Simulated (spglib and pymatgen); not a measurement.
A powder of Cs2PbClF6 is cubic.

Simulated powder pattern, Co Kα, λ = 1.79026 Å (kinematic, ideal powder, no thermal factors, no anomalous dispersion; the 18 strongest lines at most, above 1 %, up to 2θ = 90°):

```csv
2θ (°),I/Imax (%)
17.93,36
29.48,100
34.72,15
36.32,2.9
42.18,32
46.18,4.7
52.30,40
55.74,8.6
61.19,20
64.32,7.9
69.36,21
72.31,2.1
77.12,6.6
79.96,5.0
84.64,24
87.43,4.1
```

Problem. Assign Miller indices and find the cell.

Solution. With 1/d² = (h² + k² + l²)/a², the values of sin²θ stand in the ratios 3 : 8 : 11 : 12 : 16 : 19 : 24 : 27 : 32 : 35 : 40 : 43 : 48 : 51 : 56 : 59. Centring F, a = 9.949 Å, b = 9.949 Å, c = 9.949 Å, α = 90.00°, β = 90.00°, γ = 90.00°. Lines: 17.93° (111), 29.48° (220), 34.72° (311), 36.32° (222), 42.18° (400), 46.18° (331), 52.30° (422), 55.74° (511)+(333), 61.19° (440), 64.32° (531), 69.36° (620), 72.31° (533), 77.12° (444), 79.96° (551)+(711), 84.64° (642), 87.43° (553)+(731). The structure behind the pattern has space group Fm-3m (No. 225); the lines alone need not fix it.

Coordinates from mp-989549 of the Materials Project (computed, not measured). By spglib and pymatgen, symprec 0.01 Å.
